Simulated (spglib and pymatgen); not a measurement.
Lu5Ge3 structure problem

```
CELL_PARAMETERS angstrom
      8.23346     0.00000     0.00000
     -4.11673     7.13039     0.00000
      0.00000     0.00000     6.20393
ATOMIC_POSITIONS crystal
  Lu 0.66667 0.33333 0.00000
  Lu 0.33333 0.66667 0.00000
  Lu 0.33333 0.66667 0.50000
  Lu 0.66667 0.33333 0.50000
  Lu 0.75882 0.75882 0.75000
  Lu 0.24118 0.24118 0.25000
  Lu 0.00000 0.75882 0.25000
  Lu 0.00000 0.24118 0.75000
  Lu 0.24118 0.00000 0.75000
  Lu 0.75882 0.00000 0.25000
  Ge 0.39365 0.39365 0.75000
  Ge 0.60635 0.60635 0.25000
  Ge 0.00000 0.39365 0.25000
  Ge 0.00000 0.60635 0.75000
  Ge 0.60635 0.00000 0.75000
  Ge 0.39365 0.00000 0.25000
```

Task: Give the reciprocal lattice vectors (with 2π) and the volume of the Brillouin zone.

Result: rows in 1/Å:
```
0.7631  0.4406  0.0000
0.0000  0.8812  0.0000
0.0000  0.0000  1.0128
```

Zone volume 0.6810 Å⁻³.

Task: How many irreducible k-points remain of a Γ-centred 4×4×4 mesh, with time reversal?

Result: 12 of 64.

Task: Which high-symmetry points and path would a band plot use?

Result: One answer among several that fit: the path of Hinuma et al. (seekpath, lattice type hP2): Γ–M, M–K, K–Γ, Γ–A, A–L, L–H, H–A, L–M, H–K.

```tsv
point	k1	k2	k3
Γ	0.0000	0.0000	0.0000
M	0.5000	0.0000	0.0000
K	0.3333	0.3333	0.0000
A	0.0000	0.0000	0.5000
L	0.5000	0.0000	0.5000
H	0.3333	0.3333	0.5000
```

The structure is the DFT-relaxed one (GGA, GGA+U or r2SCAN) of Materials Project entry mp-1105989. By spglib and pymatgen, symprec 0.01 Å.
